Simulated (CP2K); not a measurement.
**Convergence study of the k-point mesh for LiCl (I4mm, 2 atoms in the cell)**

```
CELL_PARAMETERS angstrom
      3.64543     0.00000     0.00000
      1.82272     3.15704     0.00000
      1.82272     1.05235     2.97648
ATOMIC_POSITIONS crystal
  Li 0.00970 0.00970 0.99030
  Cl 0.50000 0.50000 0.50000
```

Method of the run: PBEsol, GPW, DZVP-MOLOPT-SR-GTH basis, GTH-PBE potentials (GTH_POTENTIALS) in CP2K 2026.2.

Base settings: CUTOFF = 400 Ry; REL_CUTOFF = 50 Ry; SMEAR/METHOD = FERMI_DIRAC; ELECTRONIC_TEMPERATURE = 580.23 K; KPOINTS/SCHEME = MACDONALD 4 4 4 0.125 0.125 0.125; XC_FUNCTIONAL = PBE:PBESOL; Li/BASIS_SET = DZVP-MOLOPT-SR-GTH-q3; Li/POTENTIAL = GTH-PBE-q3; Cl/BASIS_SET = DZVP-MOLOPT-SR-GTH-q7; Cl/POTENTIAL = GTH-PBE-q7.

The second cell is the first with its lattice scaled by 0.98.

Only quantities that move along the ladder and can be compared are tabulated.

The starting cell has typed, rounded lattice constants, without a prior relaxation at this level. Its lattice was rescaled by up to half a per cent. One atom was moved a little off its site on purpose. Values carry the incompleteness of an atom-centred basis. The potentials were made for another functional than the one used.

| KPOINTS/SCHEME | free energy less the last step's (meV/atom) | energy of the compressed cell less the first (meV/atom) | pressure (GPa) | largest difference of a force vector from the last step's (eV/Å) | gap on the mesh (eV) |
|---|---|---|---|---|---|
| MACDONALD 2 2 2 0.25 0.25 0.25 | 283.94 | 36.05 | 4.26 | 0.019 | 5.840 |
| MONKHORST-PACK 3 3 3 | 28.31 | 2.39 | -0.65 | 0.002 | 5.951 |
| MACDONALD 4 4 4 0.125 0.125 0.125 | 3.40 | -2.06 | -1.29 | 0.000 | 5.972 |
| MONKHORST-PACK 5 5 5 | 0.47 | -2.73 | -1.39 | 0.000 | 5.974 |
| MACDONALD 6 6 6 0.08333333333 0.08333333333 0.08333333333 | 0.11 | -2.84 | -1.40 | 0.000 | 5.974 |
| MONKHORST-PACK 7 7 7 | 0.01 | -2.87 | -1.41 | 0.000 | 5.975 |
| MACDONALD 8 8 8 0.0625 0.0625 0.0625 | 0.00 | -2.88 | -1.41 | 0.000 | 5.975 |
| MONKHORST-PACK 9 9 9 | 0.00 | -2.88 | -1.41 | 0.000 | 5.975 |
| MACDONALD 10 10 10 0.05 0.05 0.05 | 0.00 | -2.88 | -1.41 | 0.000 | 5.974 |
| MONKHORST-PACK 11 11 11 | 0.00 | -2.88 | -1.41 | 0.000 | 5.972 |
| MACDONALD 12 12 12 0.04166666667 0.04166666667 0.04166666667 | 0.00 | -2.88 | -1.41 | 0.000 | 5.971 |
| MONKHORST-PACK 13 13 13 | 0.00 | -2.88 | -1.41 | 0.000 | 5.971 |
| MACDONALD 14 14 14 0.03571428571 0.03571428571 0.03571428571 | 0.00 | -2.88 | -1.41 | 0.000 | 5.971 |

Coarsest KPOINTS/SCHEME that holds the pressure within 1 GPa of the last step, with all finer ones: MONKHORST-PACK 3 3 3; the step before is off by 5.7 GPa.

Coarsest KPOINTS/SCHEME that holds the free energy within 1 meV/atom of the last step, with all finer ones: MONKHORST-PACK 5 5 5; the step before is off by 3.4 meV/atom.

The energy difference between the two cells stays within 1 meV/atom of the last step's from MACDONALD 4 4 4 0.125 0.125 0.125 on, the total only from MONKHORST-PACK 5 5 5 on: much of the error is common to both cells and cancels.
